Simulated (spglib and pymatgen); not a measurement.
```cif
data_Ge16Ir8Pr8
_chemical_formula_sum 'Pr8 Ge16 Ir8'
_space_group_name_H-M_alt 'Immm'
_space_group_IT_number 71
_space_group_name_Hall '-I 2 2'
_cell_length_a 4.41932
_cell_length_b 9.09130
_cell_length_c 16.35146
_cell_angle_alpha 90.000
_cell_angle_beta 90.000
_cell_angle_gamma 90.000
loop_
_atom_site_label
_atom_site_type_symbol
_atom_site_symmetry_multiplicity
_atom_site_Wyckoff_symbol
_atom_site_fract_x
_atom_site_fract_y
_atom_site_fract_z
_atom_site_occupancy
Pr1 Pr 4 g 0.00000 0.26465 0.00000 1
Pr2 Pr 4 j 0.00000 0.50000 0.20770 1
Ge1 Ge 4 j 0.50000 0.00000 0.07898 1
Ge2 Ge 4 i 0.00000 0.00000 0.42195 1
Ge3 Ge 8 l 0.00000 0.15708 0.19919 1
Ir1 Ir 8 l 0.00000 0.25266 0.35406 1
```

Task: Decompose the zone-centre vibrations into irreducible representations and say which are IR or Raman active.

Result: Point group mmm, 16 atoms in the primitive cell, 48 modes. Γ = 8Ag + 3B1g + 5B2g + 8B3g + 2Au + 8B1u + 8B2u + 6B3u. Acoustic: B1u + B2u + B3u. IR active: 7B1u + 7B2u + 5B3u. Raman active: 8Ag + 3B1g + 5B2g + 8B3g. Silent: 2Au. (Labels as in phonopy's character tables, standard setting.)

Structure: Materials Project mp-1188330, relaxed with DFT. Analysis: spglib and pymatgen, 0.01 Å.
